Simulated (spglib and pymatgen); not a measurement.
# V₂Cu₃Sb₄ structure problem

```yaml
crystal:
  lattice:
    - [8.56657, 0.00000, 0.00000]
    - [-4.28328, 7.41887, 0.00000]
    - [0.00000, 0.00000, 5.32029]
  atoms:
    - { symbol: V, position: [0.33333, 0.66667, 0.25000] }
    - { symbol: V, position: [0.66667, 0.33333, 0.75000] }
    - { symbol: V, position: [0.00000, 0.00000, 0.50000] }
    - { symbol: V, position: [0.00000, 0.00000, 0.00000] }
    - { symbol: Cu, position: [0.50000, 0.50000, 0.50000] }
    - { symbol: Cu, position: [0.00000, 0.50000, 0.00000] }
    - { symbol: Cu, position: [0.50000, 0.00000, 0.50000] }
    - { symbol: Cu, position: [0.50000, 0.50000, 0.00000] }
    - { symbol: Cu, position: [0.00000, 0.50000, 0.50000] }
    - { symbol: Cu, position: [0.50000, 0.00000, 0.00000] }
    - { symbol: Sb, position: [0.15555, 0.84445, 0.25000] }
    - { symbol: Sb, position: [0.84445, 0.15555, 0.75000] }
    - { symbol: Sb, position: [0.31110, 0.15555, 0.75000] }
    - { symbol: Sb, position: [0.68890, 0.84445, 0.25000] }
    - { symbol: Sb, position: [0.15555, 0.31110, 0.25000] }
    - { symbol: Sb, position: [0.84445, 0.68890, 0.75000] }
    - { symbol: Sb, position: [0.33333, 0.66667, 0.75000] }
    - { symbol: Sb, position: [0.66667, 0.33333, 0.25000] }
```

Q: Give the reciprocal lattice vectors (with 2π) and the volume of the Brillouin zone.

A: rows in 1/Å:
```
0.7335  0.4235  0.0000
0.0000  0.8469  0.0000
0.0000  0.0000  1.1810
```

Zone volume 0.7336 Å⁻³.

Q: Reduce the Γ-centred 6×6×8 Monkhorst–Pack mesh by symmetry and time reversal: how many points are left?

A: 35 of 288.

The structure is the DFT-relaxed one (GGA, GGA+U or r2SCAN) of Materials Project entry mp-1188322. By spglib and pymatgen, symprec 0.01 Å.
